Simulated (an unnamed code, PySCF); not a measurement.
Series Al-XY, Y = fluoro, computed as singlets and as triplets. Isolated molecules, 0 K electronic values unless said otherwise. One relaxed conformer stands for each flexible species; it need not be the lowest. Strings in code marks are SMILES.

Quantity: adiabatic spin-state energy, in kcal/mol. HF references are unrestricted for open shells and restricted for singlets. The restricted reference of `[F][Al-][F]`, `[F][Al-][Cl]`, `[OH][Al-][F]`, `[F][Al-][SH]` and `[F][AlH-]` is unstable towards unrestricted orbitals. Levels without diffuse functions put anions too high.

Level 1: frozen-core CCSD(T)/aug-cc-pVQZ // PBE0-D3(BJ)/def2-TZVPD (unnamed code)
Level 2: PBE-D3(BJ)/def2-TZVPD // PBE0-D3(BJ)/def2-TZVPD (PySCF)
Level 3: B3LYP/3-21G // PBE0-D3(BJ)/def2-TZVPD (PySCF)
Level 4: frozen-core MP2/6-31G* // PBE0-D3(BJ)/def2-TZVPD (PySCF)

```tsv
species	level 2	level 3	level 4
`[F][Al-][Cl]`: multiplicity 3 minus multiplicity 1	45.1	55.9	44.8
`[OH][Al-][F]`: multiplicity 3 minus multiplicity 1	44.9	54.4	45.3
`[F][Al-][SH]`: multiplicity 3 minus multiplicity 1	38.8	47.8	39.1
`[F][Al-][F]`: multiplicity 3 minus multiplicity 1	47.9	59.0	47.9
`[F][AlH-]`: multiplicity 3 minus multiplicity 1	25.4	30.5	23.1
```

Task: What does level 1 give for each?

Result: 
- `[F][Al-][Cl]`: multiplicity 3 minus multiplicity 1: 44.8
- `[OH][Al-][F]`: multiplicity 3 minus multiplicity 1: 42.5
- `[F][Al-][SH]`: multiplicity 3 minus multiplicity 1: 40.1
- `[F][Al-][F]`: multiplicity 3 minus multiplicity 1: 44.4
- `[F][AlH-]`: multiplicity 3 minus multiplicity 1: 24.7
